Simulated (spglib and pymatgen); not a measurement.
Here is the system:

```cif
data_Br9Sb2
_chemical_formula_sum 'Sb2 Br9'
_space_group_name_H-M_alt 'P 1'
_space_group_IT_number 1
_cell_length_a 7.79190
_cell_length_b 7.79190
_cell_length_c 9.32067
_cell_angle_alpha 90.000
_cell_angle_beta 90.000
_cell_angle_gamma 120.000
loop_
_space_group_symop_operation_xyz
  'x, y, z'
loop_
_atom_site_label
_atom_site_type_symbol
_atom_site_fract_x
_atom_site_fract_y
_atom_site_fract_z
_atom_site_occupancy
Sb1 Sb 0.33333 0.66667 0.18685 1
Sb2 Sb 0.66667 0.33333 0.81315 1
Br1 Br 0.00000 0.50000 0.00000 1
Br2 Br 0.50000 0.50000 0.00000 1
Br3 Br 0.50000 0.00000 0.00000 1
Br4 Br 0.17399 0.82601 0.32922 1
Br5 Br 0.82601 0.17399 0.67078 1
Br6 Br 0.17399 0.34799 0.32922 1
Br7 Br 0.82601 0.65201 0.67078 1
Br8 Br 0.65201 0.82601 0.32922 1
Br9 Br 0.34799 0.17399 0.67078 1
```

Q: What is the symmetry of this crystal? Give space group, standard cell and sites.

A: Trigonal, point group -3m, Pearson symbol hP11; the primitive cell holds 11 atoms. Sites, in one of the equivalent choices of origin:

Space group P-3m1 (No. 164); a = b = 7.792 Å, c = 9.321 Å, α = β = 90.00°, γ = 120.00°

| atom | site | symmetry | x | y | z |
|---|---|---|---|---|---|
| Sb | 2d | 3m. | 0.3333 | 0.6667 | 0.1868 |
| Br | 3e | .2/m. | 0.0000 | 0.5000 | 0.0000 |
| Br | 6i | .m. | 0.1740 | 0.3480 | 0.3292 |

Coordinates from mp-1103073 of the Materials Project (computed, not measured). Analysis: spglib and pymatgen, 0.01 Å.
